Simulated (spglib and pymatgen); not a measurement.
SmGa2Ni3 in P-62m

Space group P-62m (No. 189); a = b = 8.772 Å, c = 4.067 Å, α = β = 90.00°, γ = 120.00°

```json
[
 {"atom": "Sm", "site": "2d", "symmetry": "-6..", "x": "0.3333", "y": "0.6667", "z": "0.5000"},
 {"atom": "Sm", "site": "1a", "symmetry": "-62m", "x": "0.0000", "y": "0.0000", "z": "0.0000"},
 {"atom": "Ga", "site": "3g", "symmetry": "m2m", "x": "0.2725", "y": "0.2725", "z": "0.5000"},
 {"atom": "Ga", "site": "3f", "symmetry": "m2m", "x": "0.0000", "y": "0.4759", "z": "0.0000"},
 {"atom": "Ni", "site": "6j", "symmetry": "m..", "x": "0.2026", "y": "0.3719", "z": "0.0000"},
 {"atom": "Ni", "site": "3g", "symmetry": "m2m", "x": "0.7117", "y": "0.7117", "z": "0.5000"}
]
```

In the conventional cell, repeated periodically, the Ni atom at (0.7117, 0.7117, 0.5000) of the first cell is replaced by Sc; no atom relaxes.

**Question.** Give the symmetry of the changed crystal and its independent sites.

**Answer.** Orthorhombic, point group mm2 (order 4, from 12), Pearson symbol oS36. Sites in one of the equivalent settings:

Space group Amm2 (No. 38); a = 4.0665 Å, b = 15.1938 Å, c = 8.7722 Å, α = 90.00°, β = 90.00°, γ = 90.00°

```
atom  site  symmetry       x       y       z
----  ----  --------  ------  ------  ------
Sm      4e       m..  0.5000  0.1667  0.5000
Sm      2a       mm2  0.0000  0.0000  0.0000
Ga      2b       mm2  0.5000  0.5000  0.7725
Ga      4e       m..  0.5000  0.3638  0.3638
Ga      2a       mm2  0.0000  0.0000  0.5241
Ga      4d       m..  0.0000  0.2380  0.2380
Ni      4d       m..  0.0000  0.3141  0.4834
Ni      4d       m..  0.0000  0.0847  0.2872
Ni      4d       m..  0.0000  0.3987  0.2294
Sc      2b       mm2  0.5000  0.5000  0.2117
Ni      4e       m..  0.5000  0.1441  0.1441
```

The structure is the DFT-relaxed one (GGA, GGA+U or r2SCAN) of Materials Project entry mp-1219054. Analysis: spglib and pymatgen, 0.01 Å.
